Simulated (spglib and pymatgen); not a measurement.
## Tl2Au: one structure

This cell was written in a non-standard basis with a shifted origin.

```yaml
crystal:
  lattice:
    - [0.00000, 0.00000, 5.69073]
    - [3.67497, -3.67497, 2.84536]
    - [7.34994, 0.00000, 0.00000]
  atoms:
    - { symbol: Au, position: [0.33733, 0.92390, 0.72155] }
    - { symbol: Au, position: [0.83733, 0.92390, 0.72155] }
    - { symbol: Tl, position: [0.93268, 0.23320, 0.91225] }
    - { symbol: Tl, position: [0.24198, 0.61460, 0.53085] }
    - { symbol: Tl, position: [0.74198, 0.61460, 0.22155] }
    - { symbol: Tl, position: [0.43268, 0.23320, 0.22155] }
```

**Question.** Reduce this cell to its standard setting and name the space group.

**Answer.** Tetragonal, point group 4/mmm, Pearson symbol tI12; the primitive cell holds 6 atoms. Sites, in one of the equivalent choices of origin:

Space group I4/mcm (No. 140); a = b = 7.350 Å, c = 5.691 Å, α = β = γ = 90.00°

| atom | site | symmetry | x | y | z |
|---|---|---|---|---|---|
| Tl | 8h | m.2m | 0.1546 | 0.3454 | 0.0000 |
| Au | 4a | 422 | 0.0000 | 0.0000 | 0.2500 |

The structure is the DFT-relaxed one (GGA, GGA+U or r2SCAN) of Materials Project entry mp-30571. (spglib and pymatgen; tolerance 0.01 Å.)
